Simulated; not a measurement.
# Bands, cutoff and cost in G0W0 for ZrSeS (1T monolayer)

Wanted: a G0W0 gap for ZrSeS (1T monolayer) that is converged in bands and cutoff, or an estimate of the limit.

Program: an electronic-structure code. Level of theory: G0W0 on PBE, plane waves, PAW. Results are calculated unless marked as measured.

## Step 1: Starting point

The cell holds 3 atoms: 1 Zr, 1 S and 1 Se. Cell: a = 3.707 Å, b = 3.707 Å, c = 29.300 Å, α = 90.0°, β = 90.0°, γ = 120.0°. Vacuum lies along c.

As a file:

```cif
data_structure
_symmetry_space_group_name_H-M 'P 1'
_symmetry_Int_Tables_number 1
_cell_length_a 3.7073
_cell_length_b 3.7073
_cell_length_c 29.3000
_cell_angle_alpha 90.000
_cell_angle_beta 90.000
_cell_angle_gamma 120.000
_cell_volume 348.75
loop_
_atom_site_label
_atom_site_type_symbol
_atom_site_fract_x
_atom_site_fract_y
_atom_site_fract_z
_atom_site_occupancy
Zr1 Zr 0.00000 0.00000 0.50418 1
S2 S 0.33333 0.66667 0.55186 1
Se3 Se 0.66667 0.33333 0.44814 1
```

The structure was relaxed with PBE-D3(BJ). The runs that relaxed it are not among those shown. The default PAW set here is soft_2. Its files were made with PBE. The Coulomb interaction is cut off across the vacuum.

## Step 2: 207 empty bands, screening to 41 eV

Now the one-shot GW correction: screening in the RPA, then the self-energy of the levels asked for.

File input.yaml:

```yaml
crystal:
  lattice:
    - [3.7073047722, 0.0, 0.0]
    - [-1.8536523861, 3.2106201123, 0.0]
    - [0.0, 0.0, 29.3]
  atoms:
    - { symbol: Zr, position: [0.0, 0.0, 0.5041761256] }
    - { symbol: S, position: [0.3333333333, 0.6666666667, 0.551856146] }
    - { symbol: Se, position: [0.6666666667, 0.3333333333, 0.448143854] }
  periodic: [true, true, false]
kpoints:
  mp_grid: { grid: [6, 6, 1] }
hamiltonian:
  xc: pbe
scf:
  occupations: { method: fixed }
gw:
  n_empty_bands: 207
  ecut_chi: 41
  qp_bands: [v2, c2]
  qp_kpoints: band_edges
  screening: { model: contour_deformation }
```

Launch:

```sh
> dft run input.yaml --threads 4 --pin off --max-ram 17510MiB --backend cpu --events-out ev --progress --plain --runs-dir out
```

Numbers of over 12 decimals in the logs are rounded to 6 here.

Log:

```text
Engine: dft, aarch64-unknown-linux-gnu
Pseudopotentials: kind: paw
Pseudopotential: Zr, paw, valence charge 12, recommended cutoff 420 eV (normal), Zr.paw
Pseudopotential: S, paw, valence charge 6, recommended cutoff 420 eV (normal), S.paw
Pseudopotential: Se, paw, valence charge 16, recommended cutoff 420 eV (normal), Se.paw
Functional definition: PBE
  parameter kappa = 0.804
  parameter beta = 0.066725
  exchange = pbe_x(kappa = kappa, mu = beta*pi^2/3)
  correlation = pbe_c(beta = beta)
Crystal: 3 atoms, lattice volume = 348.750 Å³
Basis set: ecut = 420 eV, 6865 PW (Γ)
Bands: 21, of which v1, the nominal top of the filled ones, is band 17 counted from 1 (16 counted from 0)
Symmetry: 6 space group operations
Space group: P3m1 (ITA 156), of the structure as read, at distance tolerance 7.0e-5 Å
k-points: 7 of 36 (time reversal used)
Non-local potential: Zr, projectors of the file, l = 0: 3, l = 1: 2, l = 2: 2, l = 3: 2
Non-local potential: S, projectors of the file, l = 0: 2, l = 1: 2, l = 2: 2
Non-local potential: Se, projectors of the file, l = 0: 2, l = 1: 2, l = 2: 3, l = 3: 1
PAW form: soft (Blöchl's): semilocal exchange-correlation on the pseudo side does not see the compensation charge
PAW one-centre angular grid: Zr, 590 points (default); XC on 64 Gauss nodes
PAW one-centre angular grid: S, 110 points (default); XC on 64 Gauss nodes
PAW one-centre angular grid: Se, 590 points (default); XC on 64 Gauss nodes
Initial density: superposition of atomic densities (neutral atoms: chi_scale 0, normalization atom), corrected by the library's trained network
Initial wavefunctions: pseudopotential atomic-orbital guess
Functional: x = pbe(κ = 0.804, μ = 0.219515), c = pbe(β = 0.066725)
SCF iter   1: F=—  HF=-10559.337977 eV  |F-HF|=—  |Δ(HF+E_count)|=         —  Δρ=9.02e-4  dr2=2.34e-2  ethr=1.77e-3  ⟨swp⟩=6.3  Hψ=738  notcnv=0  defer=13
preconditioner: auto → none  [insulator: Δε(μ)=0.669 eV  Ē_g=7.584 eV  n_scr=16 (ndim 8)  ℏωp=8.0 eV  f_vac=0.769  ε∞_Penn≈2.1]
SCF iter   2: F=—  HF=-10559.368868 eV  |F-HF|=—  |Δ(HF+E_count)|=   3.09e-2  Δρ=2.73e-3  dr2=3.24e-1  ethr=6.88e-5  ⟨swp⟩=5.0  Hψ=407  notcnv=0  defer=14
SCF iter   3: F=—  HF=-10559.336573 eV  |F-HF|=—  |Δ(HF+E_count)|=   3.23e-2  Δρ=2.87e-4  dr2=4.06e-4  ethr=6.88e-5  ⟨swp⟩=4.7  Hψ=292  notcnv=0  defer=14
SCF iter   4: F=—  HF=-10559.337105 eV  |F-HF|=—  |Δ(HF+E_count)|=   5.32e-4  Δρ=1.18e-4  dr2=4.03e-5  ethr=1.19e-6  ⟨swp⟩=3.0  Hψ=340  notcnv=0  defer=14
SCF iter   5: F=—  HF=-10559.337309 eV  |F-HF|=—  |Δ(HF+E_count)|=   2.04e-4  Δρ=3.69e-5  dr2=9.85e-6  ethr=1.19e-7  ⟨swp⟩=4.1  Hψ=344  notcnv=0  defer=14
SCF iter   6: F=—  HF=-10559.337327 eV  |F-HF|=—  |Δ(HF+E_count)|=   1.82e-5  Δρ=3.67e-5  dr2=1.94e-5  ethr=2.90e-8  ⟨swp⟩=4.0  Hψ=334  notcnv=0  defer=14
SCF iter   7: F=—  HF=-10559.337325 eV  |F-HF|=—  |Δ(HF+E_count)|=   2.25e-6  Δρ=7.05e-6  dr2=5.28e-7  ethr=2.90e-8  ⟨swp⟩=2.0  Hψ=189  notcnv=0  defer=14
SCF iter   8: F=-10559.337325 eV  HF=-10559.337325 eV  |F-HF|=2.10e-9  |Δ(HF+E_count)|=   3.17e-9  Δρ=2.02e-6  dr2=1.28e-8  ethr=2.94e-10  ⟨swp⟩=13.4  Hψ=738  notcnv=0
SCF 1 converged in 8 iterations: F = -10559.337325 eV  dr2 = 1.28e-8
  greatest PAW one-centre occupation: 1.000 electrons in one spin orbital (limit 2), on the Se atom at site 2 (counted from 0), in its partial waves of l = 2
NSCF: frozen V_eff on 7 k-points
G₀W₀ screening: q 1/7
[... further progress lines ...]
SCF converged after 8 iterations
Free energy (F): -10559.337325 eV
Harris-Foulkes:  -10559.337325 eV  (|F-HF|=2.10e-9)
Internal energy: -10559.337325 eV  (E = F + TS)
E sigma→0 (E₀):  -10559.337325 eV
Fermi energy:    -5.796126 eV
--- Per-component energies (eV) ---
  E_band       = -1003.223765
  E_kinetic    = 558.517911
  E_local      = -54976.897266  (includes V_loc(G=0)·N_el)
  E_nonlocal   = -489.787734
  E_hartree    = 27073.690605
  E_xc         = -363.970967
  E_vxc        = -377.688854  (∫ρ·V_xc dr)
  E_paw        = -5464.545663  (= ΣΔE_a)
  E_vpaw       = 135.252391  (= ΣTr[D̂ρ^β])
  E_aug_tail   = -0.000568  (compensation charges beyond the density's cutoff)
  E_ewald      = 23103.656358
  E_smearing   = -0.000000  (= −TS)
  E_closure    = 0.000000  (closes the sum)
  Σ components = -10559.337325   (vs F -10559.337325, Δ=0.00e0)
--- Band table (eV; the first three rows and the last of 7) ---
  k-point 0: bands = [... 13 lower, -8.6676, -7.0040, -5.7961, -5.7961, -4.5613, -4.5613, -3.7973, -1.0670]
  k-point 1: bands = [... 13 lower, -8.5490, -7.3789, -6.5606, -6.4260, -4.5759, -3.8018, -3.3782, -1.8834]
  k-point 2: bands = [... 13 lower, -8.5238, -8.4690, -6.9520, -6.8208, -4.9839, -3.1443, -2.8986, -1.1826]
  k-point 6: bands = [... 13 lower, -9.1769, -8.0533, -7.8327, -7.7634, -3.8010, -3.3114, -3.0541, -1.1833]
--- G₀W₀: contour deformation, 7 samples at zero and on the imaginary axis and 2 off it, 36 q-points, 207 empty bands' worth ---
  eigenvalues of the whole cell's RPA ε∞ on this k-mesh (on a slab, of 1 + 4πα/V) = 1.1633, 4.7093, 4.7093; static W/v taken at q = 0 is 0.431799
  gw.qp_kpoints: band_edges: 6 of 7 stored k-points solved, in 1 pass; an edge of the gap read off the rows below is read off those points alone
    valence top: of the k-points left out ik 5 came nearest to being solved in a further pass, in band 17 (counted from 1, as in the quasiparticle table): it holds the edge there only if its correction is more favourable than any solved in that band by at least 1.455 eV; those differ by 0.220 eV
    conduction bottom: of the k-points left out ik 5 came nearest to being solved in a further pass, in band 18 (counted from 1, as in the quasiparticle table): it holds the edge there only if its correction is more favourable than any solved in that band by at least 0.778 eV; those differ by 0.131 eV
    ik  band        ε_KS         Σx   Σc(E_QP)       V_xc       Z   E_QP_lin       E_QP  E_QP is
     0    16     -5.7961   -17.5975     1.7674   -15.7597  0.7031    -5.8668    -5.8665  root
     0    17     -5.7961   -17.5975     1.7674   -15.7597  0.7031    -5.8668    -5.8665  root
     0    18     -4.5613   -10.4985    -4.5629   -15.9404  0.6920    -3.6155    -3.6823  root
     0    19     -4.5613   -10.4985    -4.5629   -15.9404  0.6920    -3.6155    -3.6823  root
     1    16     -6.5606   -17.0663     2.2401   -14.6135  0.6891    -6.7760    -6.7733  root
     1    17     -6.4260   -16.9947     1.5762   -15.3412  0.6940    -6.5037    -6.5032  root
     1    18     -4.5759   -10.3000    -4.3035   -15.4219  0.6926    -3.7028    -3.7576  root
     1    19     -3.8018   -11.0248    -4.5972   -16.4790  0.6755    -2.8784    -2.9448  root
     2    16     -6.9520   -17.3306     2.3996   -14.7164  0.6793    -7.1695    -7.1665  root
     2    17     -6.8208   -17.3344     2.0353   -15.1402  0.6884    -6.9812    -6.9797  root
     2    18     -4.9839    -9.9643    -4.0002   -14.7231  0.6980    -4.1820    -4.2253  root
     2    19     -3.1443   -10.8839    -5.3693   -17.1776  0.6580    -2.1475    -2.2199  root
     3    16     -7.3025   -17.2553     2.5539   -14.4360  0.6721    -7.5725    -7.5680  root
     3    17     -6.8180   -17.5917     2.2570   -15.1407  0.6890    -7.0142    -7.0120  root
     3    18     -5.1544   -10.1132    -3.8347   -14.6963  0.6990    -4.3672    -4.4060  root
     3    19     -2.9254   -11.0783    -5.7736   -17.8308  0.6569    -1.8487    -1.9466  root
     4    16     -7.3717   -16.9470     2.0144   -14.8042  0.6724    -7.5017    -7.5001  root
     4    17     -6.6300   -17.5161     2.3334   -14.9855  0.6868    -6.8296    -6.8273  root
     4    18     -4.2533   -10.1308    -4.5881   -15.5373  0.6830    -3.3777    -3.4349  root
     4    19     -3.8277   -10.4988    -4.3000   -15.5934  0.6791    -2.9806    -3.0331  root
     6    16     -7.8327   -17.5216     2.5834   -14.7559  0.6499    -8.0181    -8.0149  root
     6    17     -7.7634   -17.4374     2.8712   -14.2755  0.6631    -8.0603    -8.0540  root
     6    18     -3.8010    -9.9910    -5.1489   -16.0041  0.6760    -2.8688    -2.9368  root
     6    19     -3.3114   -10.7296    -4.9650   -16.5660  0.6644    -2.3698    -2.4400  root
```

The job ended after 73 s (4 threads of Arm Neoverse V1, shared host; peak memory 2 GiB).

In the SCF lines HF is the Harris–Foulkes energy and dr2 the Hartree energy of the density residual, in eV; the loop may stop once dr2 is under the threshold and the program's other checks hold. Hψ counts applications of the Hamiltonian.

This step gave:

```
bands summed                                 : 224
plane waves in the screening matrix          : 181
q-points in the mesh                         : 36
G0W0 gap on the mesh                         : 1.460 eV
k of the valence top                         : 0, 0, 0
k of the conduction bottom                   : 0, -0.5, 0
starting gap on the mesh                     : 0.6417 eV
Z at the valence top                         : 0.7031
Z at the conduction bottom                   : 0.6990
least direct G0W0 gap on the computed points : 2.184 eV
```

The gap on the mesh goes from 0.64 eV to 1.46 eV, a correction of +0.82 eV. Between the two edge states, bare exchange in place of the xc potential would open the gap by 6.42 eV, and correlation takes back 5.60 eV.

## Step 3: 514 empty bands, screening to 75 eV

Another rung: the empty bands reach about as high as the screening cutoff, so the two stay in balance.

input.yaml: that of step 2 with these lines changed.

```diff
@@ -16,5 +16,6 @@
   occupations: { method: fixed }
+  convergence: { dr2_threshold: 1.0e-10 }
 gw:
-  n_empty_bands: 207
-  ecut_chi: 41
+  n_empty_bands: 514
+  ecut_chi: 75.0
   qp_bands: [v2, c2]
```

Log:

```text
[...]
Crystal: 3 atoms, lattice volume = 348.750 Å³
Basis set: ecut = 420 eV, 6865 PW (Γ)
Bands: 21, of which v1, the nominal top of the filled ones, is band 17 counted from 1 (16 counted from 0)
Symmetry: 6 space group operations
[...]
k-points: 7 of 36 (time reversal used)
[...]
SCF iter   1: F=—  HF=-10559.337977 eV  |F-HF|=—  |Δ(HF+E_count)|=         —  Δρ=9.02e-4  dr2=2.34e-2  ethr=1.77e-3  ⟨swp⟩=6.3  Hψ=738  notcnv=0  defer=13
[...]
SCF iter  10: F=-10559.337325 eV  HF=-10559.337325 eV  |F-HF|=3.09e-11  |Δ(HF+E_count)|=  3.69e-10  Δρ=1.41e-7  dr2=6.46e-11  ethr=1.00e-12  ⟨swp⟩=11.6  Hψ=754  notcnv=0
SCF 1 converged in 10 iterations: F = -10559.337325 eV  dr2 = 6.46e-11
[...]
NSCF: frozen V_eff on 7 k-points
G₀W₀ screening: q 1/7
[... further progress lines ...]
SCF converged after 10 iterations
Free energy (F): -10559.337325 eV
[...]
Internal energy: -10559.337325 eV  (E = F + TS)
E sigma→0 (E₀):  -10559.337325 eV
Fermi energy:    -5.796169 eV
[...]
--- Band table (eV; the first three rows and the last of 7) ---
  k-point 0: bands = [... 13 lower, -8.6677, -7.0040, -5.7962, -5.7962, -4.5613, -4.5613, -3.7974, -1.0671]
  k-point 1: bands = [... 13 lower, -8.5490, -7.3790, -6.5607, -6.4261, -4.5760, -3.8019, -3.3783, -1.8835]
  k-point 2: bands = [... 13 lower, -8.5239, -8.4690, -6.9520, -6.8209, -4.9840, -3.1444, -2.8987, -1.1827]
  k-point 6: bands = [... 13 lower, -9.1770, -8.0533, -7.8328, -7.7634, -3.8010, -3.3114, -3.0542, -1.1834]
[...]
bands read: the sum over 531 bands ends inside a degenerate multiplet in 1 slot, whose members it reads at an even weight; the widest, k=0: bands 531 to 532 (counted from 1) at 1/2 each
[...]
0    16     -5.7962   -17.5974     1.4785   -15.7596  0.6958    -6.1628    -6.1555  root
     0    17     -5.7962   -17.5974     1.4785   -15.7596  0.6958    -6.1628    -6.1555  root
     0    18     -4.5613   -10.4986    -4.7859   -15.9405  0.6866    -3.8729    -3.9055  root
     0    19     -4.5613   -10.4986    -4.7859   -15.9405  0.6866    -3.8729    -3.9055  root
     1    16     -6.5607   -17.0662     2.0002   -14.6134  0.6821    -7.0272    -7.0132  root
     1    17     -6.4261   -16.9947     1.3128   -15.3412  0.6876    -6.7735    -6.7666  root
     1    18     -4.5760   -10.3001    -4.5230   -15.4219  0.6874    -3.9502    -3.9771  root
     1    19     -3.8019   -11.0248    -4.8377   -16.4790  0.6702    -3.1553    -3.1854  root
[...]
6    16     -7.8328   -17.5216     2.3636   -14.7559  0.6430    -8.2496    -8.2348  root
     6    17     -7.7634   -17.4373     2.6680   -14.2755  0.6564    -8.2767    -8.2573  root
     6    18     -3.8010    -9.9910    -5.3701   -16.0041  0.6719    -3.1247    -3.1581  root
     6    19     -3.3114   -10.7296    -5.2035   -16.5660  0.6582    -2.6454    -2.6786  root
```

Wall time 7 min (4 threads); peak memory 5.5 GiB.

Numbers from this step:

```
bands summed                                 : 531
plane waves in the screening matrix          : 539
q-points in the mesh                         : 36
G0W0 gap on the mesh                         : 1.542 eV
k of the valence top                         : 0, 0, 0
k of the conduction bottom                   : 0, -0.5, 0
starting gap on the mesh                     : 0.6417 eV
Z at the valence top                         : 0.6958
Z at the conduction bottom                   : 0.6940
least direct G0W0 gap on the computed points : 2.250 eV
```

Against the run with 6×6×1 mesh, 207 empty bands, screening to 41 eV, the gap moves by +0.08 eV.

## Step 4: Side by side

Times are wall times on 4 threads of Arm Neoverse V1, shared host, good to a factor of about two.

| mesh | files | frequency | bands summed | cutoff (eV) | start (eV) | G0W0 (eV) | time | host memory (GiB) |
| --- | --- | --- | --- | --- | --- | --- | --- | --- |
| 6×6×1 | default PAW | contour deformation | 224 | 41 | 0.642 | 1.460 | 73 s | 2.0 |
| 6×6×1 | default PAW | contour deformation | 531 | 75 | 0.642 | 1.542 | 7 min | 5.5 |

How the two edges are built up, in eV (the quasiparticle level is the starting level plus Σx plus Σc less Vxc):

| run | edge | start | Σx | Σc | Vxc | Z | QP |
| --- | --- | --- | --- | --- | --- | --- | --- |
| 224 bands | valence top | -5.80 | -17.60 | 1.77 | -15.76 | 0.70 | -5.87 |
| 224 bands | conduction bottom | -5.15 | -10.11 | -3.83 | -14.70 | 0.70 | -4.41 |
| 531 bands | valence top | -5.80 | -17.60 | 1.48 | -15.76 | 0.70 | -6.16 |
| 531 bands | conduction bottom | -5.15 | -10.11 | -4.04 | -14.70 | 0.69 | -4.61 |

## Step 5: Outcome

```yaml
224_bands_41_ev: 1.460 eV
531_bands_75_ev: 1.542 eV
estimated_limit_in_bands_and_cutoff: 1.60 eV
mesh_and_start: 6×6×1, PBE
```

In words: A line in one over the bands through the two rungs gives 1.60 eV, +0.06 eV from the top rung; with two points alone it is an unchecked estimate. The rungs stand 0.14 eV (224 bands) and 0.06 eV (531 bands) from it. From 224 to 531 bands the gap moves by +0.08 eV while the time grows 5.8-fold. Σc changes by −0.29 eV at the valence top and −0.21 eV at the conduction bottom, so the levels themselves move more than the gap between them. The mesh in the plane is coarse for a sheet; gap and any exciton binding can still move on denser ones. The many-body steps are scalar-relativistic: spin-orbit coupling is not in them.

[Paths, hosts, dates, memory and timing lines, banners, echoed tables and standing remarks are left out of the program output.]

[Logs are printed without paths, hosts, clocks, repeated set-up lines and the standing remarks that a program may print on its own settings, such as how far it seeks lower states.]

[Runs of the session that timed out or met a known fault of the program may be left out.]

[Cells called generated may have been cut or substituted from an entry of the Crystallography Open Database or the Materials Project.]

[Hosts, paths, dates, database ids (printed as entryN), source tags and the programs' standing remarks are cut or masked in the printed files.]
